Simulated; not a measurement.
**Changed inputs in constrained RPA: Tl2WCl6 (started from the K2PtCl6 type) (Fm-3m)**

What does U in Tl2WCl6 (started from the K2PtCl6 type) (Fm-3m) depend on besides the window?

Method: constrained RPA on LDA, plane waves, PAW.

Report form: the programs' logs are mostly left out.

The structure was built from a prototype and need not be the compound's stable phase.

### 1. The starting structure

The structure is cubic, space group Fm-3m (No. 225). Conventional cell: a = 9.435 Å, b = 9.435 Å, c = 9.435 Å, α = 90.00°, β = 90.00°, γ = 90.00°. Nearest to Tl lie 12 Cl at 3.34 Å. Nearest to W lie 6 Cl at 2.33 Å. Cl has 1 W at 2.33 Å nearest. Farther neighbours and most contacts between anions are not listed.

Structure file:

```cif
data_structure
_symmetry_space_group_name_H-M 'Fm-3m'
_symmetry_Int_Tables_number 225
_cell_length_a 9.4346
_cell_length_b 9.4346
_cell_length_c 9.4346
_cell_angle_alpha 90.000
_cell_angle_beta 90.000
_cell_angle_gamma 90.000
_cell_volume 839.78
loop_
_atom_site_label
_atom_site_type_symbol
_atom_site_symmetry_multiplicity
_atom_site_Wyckoff_symbol
_atom_site_fract_x
_atom_site_fract_y
_atom_site_fract_z
_atom_site_occupancy
Tl1 Tl 8 c 0.75000 0.25000 0.75000 1
W1 W 4 a 0.00000 0.00000 0.00000 1
Cl1 Cl 24 e 0.74718 0.50000 0.00000 1
```

The structure was relaxed with LDA. The structure type comes from a generator and need not be one that this composition takes. The structure was generated from a model, not taken from a measurement. The runs that relaxed it are not among those shown. The program's search for lower electronic states was switched off, so nothing shows that the state found is the lowest. Spin-orbit coupling is left out unless a step names it. The default PAW set here is soft_2. Its files were made with PBE.

### 2. Base: W t2g, bands v1 to c2, 2×2×2 mesh, medium accuracy

Constrained RPA screens the interaction with every transition except those inside the target bands, which a later many-body model would treat itself.

Input file input.yaml:

```yaml
crystal:
  lattice:
    - [4.71728927, 0.0, 4.71728927]
    - [4.71728927, 4.71728927, 0.0]
    - [0.0, 4.71728927, 4.71728927]
  atoms:
    - { symbol: Tl, position: [0.25, 0.25, 0.25] }
    - { symbol: Tl, position: [0.75, 0.75, 0.75] }
    - { symbol: W, position: [0.0, 0.0, 0.0] }
    - { symbol: Cl, position: [0.2471839755, 0.2471839755, 0.7528160245] }
    - { symbol: Cl, position: [0.7528160245, 0.7528160245, 0.2471839755] }
    - { symbol: Cl, position: [0.2471839755, 0.7528160245, 0.2471839755] }
    - { symbol: Cl, position: [0.7528160245, 0.2471839755, 0.7528160245] }
    - { symbol: Cl, position: [0.7528160245, 0.2471839755, 0.2471839755] }
    - { symbol: Cl, position: [0.2471839755, 0.7528160245, 0.7528160245] }
kpoints:
  mp_grid: { grid: [4, 4, 4] }
hamiltonian:
  xc: lda
scf:
  occupations: { method: gaussian, width: 0.08 }
  n_extra_bands: 19
  max_iter: 150
  lower_state_search: "off"
output:
  crpa:
    kmesh: [2, 2, 2]
    target_bands: [v1, c2]
    projections: [{ species: W, l: d, shell: 5, orbitals: [dxz, dyz, dxy] }]
  local_orbitals:
    kmesh: [4, 4, 4]
    orbitals: [{ species: W, l: d, shell: 5, orbitals: [dxz, dyz, dxy] }]
    window: { bands: [v1, c2] }
    seedname: lo
```

Command:

```
$ dft run input.yaml --threads 4 --pin off --max-ram 14745MiB --backend cpu --events-out ev --progress --plain --runs-dir out
```

Elapsed: 20 s, on 4 threads of Arm Neoverse V2, shared host; peak memory 1 GiB.

Numbers from this step:

| Property | Result |
| --- | --- |
| U | 2.333 eV |
| U prime (inter-orbital) | 1.828 eV |
| J | 0.2191 eV |
| bare V | 9.548 eV |
| bare J | 0.3160 eV |
| stated bound on U | 0.004426 eV |
| U over bare V | 0.2444 |
| electrons in the window | 2.000 |
| head of the constrained inverse dielectric matrix | 0.1730 |
| least eigenvalue of the projection's overlap | 0.6014 |
| target functions | 3 |
| bands in the sums | 86 |
| r.m.s. miss of the model bands | 0.002205 eV |
| width of the target bands | 0.9968 eV |
| weight of the projected orbitals in the window | 0.6994 |

On the W t2g shell, screening brings the on-site interaction from 9.5 eV down to U = 2.33 eV.

### 3. Changed: 4×4×4 mesh

input.yaml, as its differences from that of step 2:

```diff
@@ -26,9 +26,4 @@
   crpa:
-    kmesh: [2, 2, 2]
+    kmesh: [4, 4, 4]
     target_bands: [v1, c2]
     projections: [{ species: W, l: d, shell: 5, orbitals: [dxz, dyz, dxy] }]
-  local_orbitals:
-    kmesh: [4, 4, 4]
-    orbitals: [{ species: W, l: d, shell: 5, orbitals: [dxz, dyz, dxy] }]
-    window: { bands: [v1, c2] }
-    seedname: lo
```

Wall time 3.2 min (4 threads); peak memory 1.4 GiB.

This step gave:

- U: 2.416 eV
- U prime (inter-orbital): 1.912 eV
- J: 0.2192 eV
- bare V: 9.398 eV
- bare J: 0.3164 eV
- stated bound on U: 0.004888 eV
- U over bare V: 0.2571
- electrons in the window: 2.000
- head of the constrained inverse dielectric matrix: 0.2115
- least eigenvalue of the projection's overlap: 0.6014
- target functions: 3
- bands in the sums: 86
- width of the target bands: 0.9968 eV
- weight of the projected orbitals in the window: 0.6994

On the W t2g shell, screening brings the on-site interaction from 9.4 eV down to U = 2.42 eV.

### 4. Changed: sums over states

input.yaml, as its differences from that of step 3:

```diff
@@ -26,4 +26,7 @@
   crpa:
-    kmesh: [4, 4, 4]
+    kmesh: [2, 2, 2]
     target_bands: [v1, c2]
     projections: [{ species: W, l: d, shell: 5, orbitals: [dxz, dyz, dxy] }]
+    accuracy: sum_over_states
+    n_empty_bands: 164
+    ecut_chi: 250
```

Elapsed: 15 s, on 4 threads; peak memory 1 GiB.

This variant gives U = 2.37 eV against 2.33 eV. It is a finite sum over empty states with no bound on its error and stays out of the table below.

### 5. Changed: accuracy high

input.yaml, as its differences from that of step 4:

```diff
@@ -29,4 +29,2 @@
     projections: [{ species: W, l: d, shell: 5, orbitals: [dxz, dyz, dxy] }]
-    accuracy: sum_over_states
-    n_empty_bands: 164
-    ecut_chi: 250
+    accuracy: high
```

Wall time 29 s (4 threads); peak memory 1.2 GiB; 1.8 min of CPU time.

This step gave:

| Quantity | Value |
| --- | --- |
| U | 2.334 eV |
| U prime (inter-orbital) | 1.829 eV |
| J | 0.2192 eV |
| bare V | 9.548 eV |
| bare J | 0.3160 eV |
| stated bound on U | 5.24e-4 eV |
| U over bare V | 0.2444 |
| electrons in the window | 2.000 |
| head of the constrained inverse dielectric matrix | 0.1730 |
| least eigenvalue of the projection's overlap | 0.6014 |
| target functions | 3 |
| bands in the sums | 86 |
| width of the target bands | 0.9968 eV |
| weight of the projected orbitals in the window | 0.6994 |

On the W t2g shell, screening brings the on-site interaction from 9.5 eV down to U = 2.33 eV.

### 6. Changed: a wide Fermi-Dirac smearing

input.yaml, as its differences from that of step 5:

```diff
@@ -20,3 +20,3 @@
 scf:
-  occupations: { method: gaussian, width: 0.08 }
+  occupations: { method: fermi_dirac, width: 0.5 }
   n_extra_bands: 19
@@ -29,2 +29 @@
     projections: [{ species: W, l: d, shell: 5, orbitals: [dxz, dyz, dxy] }]
-    accuracy: high
```

The job ended after 2.7 s (4 threads; peak memory 0.64 GiB).

The self-consistent loop converged; the step after it was not made. The program's words: cRPA refused: cRPA: band v10 at k-index 0 must be full below output.crpa.target_bands = [v1, c2] or empty above, but its occupation deviates by 1.20e-3 of a full band (tolerance 1e-3). Include the band in the window or, for the tail of a fermi_dirac temperature, lower scf.occupations.width or leave the width out

The fault put into this input: a wide Fermi-Dirac smearing.

### 7. Changed: volume +3 %

The cell differs from the one that the last finished run ended in (a 6.671 → 6.737 Å, b 6.671 → 6.737 Å, c 6.671 → 6.737 Å).

input.yaml, as its differences from that of step 6:

```diff
@@ -2,5 +2,5 @@
   lattice:
-    - [4.71728927, 0.0, 4.71728927]
-    - [4.71728927, 4.71728927, 0.0]
-    - [0.0, 4.71728927, 4.71728927]
+    - [4.7639981421, 0.0, 4.7639981421]
+    - [4.7639981421, 4.7639981421, 0.0]
+    - [0.0, 4.7639981421, 4.7639981421]
   atoms:
@@ -20,3 +20,3 @@
 scf:
-  occupations: { method: fermi_dirac, width: 0.5 }
+  occupations: { method: gaussian, width: 0.08 }
   n_extra_bands: 19
@@ -29 +29,6 @@
     projections: [{ species: W, l: d, shell: 5, orbitals: [dxz, dyz, dxy] }]
+  local_orbitals:
+    kmesh: [4, 4, 4]
+    orbitals: [{ species: W, l: d, shell: 5, orbitals: [dxz, dyz, dxy] }]
+    window: { bands: [v1, c2] }
+    seedname: lo
```

Wall time 21 s (4 threads); peak memory 1 GiB; 77 s of CPU time.

Numbers from this step:

```
U                                                 : 2.399 eV
U prime (inter-orbital)                           : 1.883 eV
J                                                 : 0.2244 eV
bare V                                            : 9.660 eV
bare J                                            : 0.3238 eV
stated bound on U                                 : 0.004583 eV
U over bare V                                     : 0.2484
electrons in the window                           : 2.000
head of the constrained inverse dielectric matrix : 0.1806
least eigenvalue of the projection's overlap      : 0.6174
target functions                                  : 3
bands in the sums                                 : 86
r.m.s. miss of the model bands                    : 0.001898 eV
width of the target bands                         : 0.9198 eV
weight of the projected orbitals in the window    : 0.7077
```

On the W t2g shell, screening brings the on-site interaction from 9.7 eV down to U = 2.40 eV.

### 8. Changed: volume -3 %

The cell differs from the one that the last finished run ended in (a 6.737 → 6.604 Å, b 6.737 → 6.604 Å, c 6.737 → 6.604 Å).

input.yaml, as its differences from that of step 7:

```diff
@@ -2,5 +2,5 @@
   lattice:
-    - [4.7639981421, 0.0, 4.7639981421]
-    - [4.7639981421, 4.7639981421, 0.0]
-    - [0.0, 4.7639981421, 4.7639981421]
+    - [4.6696366254, 0.0, 4.6696366254]
+    - [4.6696366254, 4.6696366254, 0.0]
+    - [0.0, 4.6696366254, 4.6696366254]
   atoms:
```

Wall time 19 s (4 threads); peak memory 1 GiB; 73 s of CPU time.

This step gave:

```yaml
u: 2.262 eV
u_prime_inter_orbital: 1.769 eV
j: 0.2135 eV
bare_v: 9.430 eV
bare_j: 0.3077 eV
stated_bound_on_u: 0.004327 eV
u_over_bare_v: 0.2399
electrons_in_the_window: 2.000
head_of_the_constrained_inverse_dielectric_matrix: 0.1650
least_eigenvalue_of_the_projection_s_overlap: 0.5841
target_functions: 3
bands_in_the_sums: 86
r_m_s_miss_of_the_model_bands: 0.002579 eV
width_of_the_target_bands: 1.082 eV
weight_of_the_projected_orbitals_in_the_window: 0.6905
```

On the W t2g shell, screening brings the on-site interaction from 9.4 eV down to U = 2.26 eV.

### 9. Side by side

Times are wall times on 4 threads of Arm Neoverse V2, shared host, good to a factor of about two.

```tsv
run	bare V (eV)	U (eV)	J (eV)	bound on U (eV)	width (eV)	time
target window	9.55	2.333	0.219	0.0044	1.00	20 s
4×4×4 mesh	9.40	2.416	0.219	0.0049	1.00	3.2 min
accuracy high	9.55	2.334	0.219	0.0005	1.00	29 s
volume +3 %	9.66	2.399	0.224	0.0046	0.92	21 s
volume -3 %	9.43	2.262	0.214	0.0043	1.08	19 s
```

### 10. Outcome

- target window: U 2.33 eV, J 0.22 eV
- 4×4×4 mesh: U 2.42 eV, J 0.22 eV
- accuracy high: U 2.33 eV, J 0.22 eV
- volume +3 %: U 2.40 eV, J 0.22 eV
- volume -3 %: U 2.26 eV, J 0.21 eV

In words: 4×4×4 mesh moves U by +0.08 eV at 9.6 times the time. Accuracy high moves U by +0.001 eV (within the solver's bounds, for the mean over orbitals). Volume +3 % moves U by +0.07 eV. Volume -3 % moves U by −0.07 eV. The printed bound covers the solver alone, not the mesh. The parent state is non-magnetic and the interaction static (zero frequency); U depends on the window and the orbitals, so it belongs to this model alone. Spin-orbit coupling, which is strong for atoms this heavy, is left out. Coarse meshes can leave U off its limit, most where the target bands are metallic.

[Paths, hosts, dates, memory and timing lines, banners, echoed tables and standing remarks are left out of the program output.]

[Logs are printed without paths, hosts, clocks, repeated set-up lines and the standing remarks that a program may print on its own settings, such as how far it seeks lower states.]

[Runs of the session that timed out or met a known fault of the program may be left out.]

[Hosts, paths, dates, database ids (printed as entryN), source tags and the programs' standing remarks are cut or masked in the printed files.]
